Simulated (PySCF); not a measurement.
Gas-phase reaction: 2 BF₂OH + H₂ = 2 B + 2 F₂ + 2 H₂O

Energies from PySCF, thermal terms from the rigid-rotor harmonic-oscillator model, ideal gas at 1 bar. † marks an energy on the PBE0/def2-TZVP geometry and frequencies; other levels use their own. MP2 freezes the core. Open shells (unrestricted): B (multiplicity 2); the rest are closed-shell singlets. Spin-orbit splitting is ignored; it lowers the true energy and changes the entropy of B. BF₂OH: computed as isolated molecules; such fragments, hydroxides, amides, oligomers or adducts are transient or little studied in the gas. MP2 isn't extrapolated to the basis-set limit.

PBE0/def2-TZVP gives ΔH°(298 K) = 2882 kJ.

What do r2SCAN/def2-TZVP†, MP2/def2-TZVPP†, PBE/def2-TZVP† give?

r2SCAN/def2-TZVP†: 2902 kJ; MP2/def2-TZVPP†: 2937 kJ; PBE/def2-TZVP†: 2825 kJ. For scale, ΔH°(298 K) is 2882 kJ at this level, 2884 kJ at ωB97M-V/def2-TZVP†, and runs from 2775 to 3046 kJ over the 20 levels computed († marks an energy on the PBE0/def2-TZVP geometry).
